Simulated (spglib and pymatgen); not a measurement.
Space group R32, hexagonal axes (No. 155); a = b = 5.7455 Å, c = 7.0684 Å, α = β = 90.00°, γ = 120.00°

| atom | site | symmetry | x | y | z |
|---|---|---|---|---|---|
| Sc | 3a | 32 | 0.0000 | 0.0000 | 0.0000 |
| F | 9e | .2 | 0.5116 | 0.5116 | 0.5000 |

The cell is strained by +2 % along [111]; perpendicular directions and fractional coordinates are kept.

Task: What space group results, and how do the sites split?

Result: Triclinic, point group 1 (order 1, from 6), Pearson symbol aP4. (No energy is implied.) Sites in one of the equivalent settings:

Space group P1 (No. 1); a = 4.069 Å, b = 4.085 Å, c = 4.134 Å, α = 88.92°, β = γ = 89.82°

```
atom  site  symmetry       x       y       z
----  ----  --------  ------  ------  ------
Sc      1a         1  0.0000  0.0000  0.0000
F       1a         1  0.9884  0.0116  0.5000
F       1a         1  0.0116  0.5000  0.9884
F       1a         1  0.5000  0.9884  0.0116
```

Structure: Materials Project mp-559092, relaxed with DFT. Analysis: spglib and pymatgen, 0.01 Å.
